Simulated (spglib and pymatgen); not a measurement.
Space group I4/mmm (No. 139); a = b = 4.194 Å, c = 10.607 Å, α = β = γ = 90.00°

```csv
atom,site,symmetry,x,y,z
La,2a,4/mmm,0.0000,0.0000,0.0000
Ge,4e,4mm,0.0000,0.0000,0.3721
Rh,4d,-4m2,0.0000,0.5000,0.2500
```

Task: Which reflections appear in the electron diffraction pattern down [111]?

Result: one of each Friedel pair, out to 0.84 1/Å (kinematic intensities, thin crystal, no double diffraction; above 0.5 % of the strongest):

| hkl | g (1/Å) | d (Å) | I (%) |
|---|---|---|---|
| 1 0 -1 | 0.256 | 3.900 | 2.6 |
| 0 1 -1 | 0.256 | 3.900 | 2.6 |
| 1 -1 0 | 0.337 | 2.966 | 8.1 |
| 1 1 -2 | 0.386 | 2.589 | 100 |
| 2 0 -2 | 0.513 | 1.950 | 3.7 |
| 0 2 -2 | 0.513 | 1.950 | 3.7 |
| 2 1 -3 | 0.604 | 1.657 | 23 |
| 1 2 -3 | 0.604 | 1.657 | 23 |
| 2 -2 0 | 0.674 | 1.483 | 75 |
| 3 0 -3 | 0.769 | 1.300 | 13 |
| 0 3 -3 | 0.769 | 1.300 | 13 |
| 2 2 -4 | 0.773 | 1.294 | 8.8 |
| 3 -1 -2 | 0.777 | 1.287 | 26 |
| 1 -3 2 | 0.777 | 1.287 | 26 |
| 3 1 -4 | 0.843 | 1.186 | 10 |
| 1 3 -4 | 0.843 | 1.186 | 10 |

Structure: Materials Project mp-4562, relaxed with DFT. Analysis: spglib and pymatgen, 0.01 Å.
